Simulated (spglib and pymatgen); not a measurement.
An unreduced description of a crystal follows.

```cif
data_In2Pt4Sr4
_chemical_formula_sum 'In2 Pt4 Sr4'
_space_group_name_H-M_alt 'P 1'
_space_group_IT_number 1
_cell_length_a 5.98603
_cell_length_b 9.24260
_cell_length_c 5.98603
_cell_angle_alpha 81.926
_cell_angle_beta 60.368
_cell_angle_gamma 62.103
loop_
_space_group_symop_operation_xyz
  'x, y, z'
loop_
_atom_site_label
_atom_site_type_symbol
_atom_site_fract_x
_atom_site_fract_y
_atom_site_fract_z
_atom_site_occupancy
In1 In 0.39971 0.97867 0.55073 1
In2 In 0.63325 0.47867 0.81719 1
Pt1 Pt 0.01952 0.22649 0.40838 1
Pt2 Pt 0.24308 0.72649 0.68482 1
Pt3 Pt 0.78988 0.73085 0.68310 1
Pt4 Pt 0.01344 0.23085 0.95954 1
Sr1 Sr 0.87324 0.58169 0.17850 1
Sr2 Sr 0.37496 0.37565 0.47418 1
Sr3 Sr 0.65800 0.08169 0.89374 1
Sr4 Sr 0.15972 0.87565 0.18942 1
```

Find the space group, the conventional cell and the occupied Wyckoff positions.

Monoclinic, point group 2/m, Pearson symbol mS20; the primitive cell holds 10 atoms. Sites, in one of the equivalent choices of origin:

Space group C2/c (No. 15); a = 10.349 Å, b = 6.019 Å, c = 8.336 Å, α = γ = 90.00°, β = 103.33°

```json
[
 {"atom": "Sr", "site": "8f", "symmetry": "1", "x": "0.3522", "y": "0.1424", "z": "0.3530"},
 {"atom": "In", "site": "4e", "symmetry": "2", "x": "0.0000", "y": "0.1332", "z": "0.2500"},
 {"atom": "Pt", "site": "8f", "symmetry": "1", "x": "0.1374", "y": "0.1382", "z": "0.0022"}
]
```

Coordinates from mp-20393 of the Materials Project (computed, not measured). By spglib and pymatgen, symprec 0.01 Å.
